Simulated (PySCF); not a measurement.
Gas-phase reaction: 4 CH3CF3 + C = 3 CF4 + 6 CH2

Energies from PySCF, thermal terms from the rigid-rotor harmonic-oscillator model, ideal gas at 1 bar. † marks an energy on the PBE0/def2-TZVP geometry and frequencies; other levels use their own. MP2 and CCSD(T) freeze the core. Open shells (unrestricted): C (multiplicity 3, electronic degeneracy 9), CH2 (multiplicity 3); the rest are closed-shell singlets. Spin-orbit splitting is ignored; it lowers the true energy and changes the entropy of C. MP2 isn't extrapolated to the basis-set limit; its ΔH°(298 K) is 1742.4 kJ in def2-SVP and 1824.7 kJ in def2-TZVPP. CCSD(T) isn't extrapolated to the basis-set limit; its ΔH°(298 K) is 1731.3 kJ in def2-SVP and 1792.7 kJ in def2-TZVPP. The harmonic model lacks anharmonicity and excited electronic states, which grow with temperature; levels with a mode under 35 cm⁻¹ are left out. Internal rotation in CH3CF3 is treated as a harmonic vibration of one conformer, which makes the entropy rough.

```
level               ΔE electronic, kJ  ΔH°(298 K), kJ  ΔS°(298 K), J/K  ΔG°(1000 K), kJ
------------------  -----------------  --------------  ---------------  ---------------
BLYP/def2-TZVP†                  1885            1774              653             1108
CCSD(T)/def2-SVP†                1843            1731              653             1066
HF/def2-TZVP†                    1283            1172              653              506
M06-2X/def2-TZVP†                1900            1788              653             1123
MP2/def2-TZVPP†                  1936            1825              653             1159
PBE/def2-SVP                     1935            1828              655             1163
ωB97X-V/def2-TZVP†               2019            1907              653             1242
```
ΔH° is lowest at HF/def2-TZVP† and highest at ωB97X-V/def2-TZVP†. No reference value is set beside these.
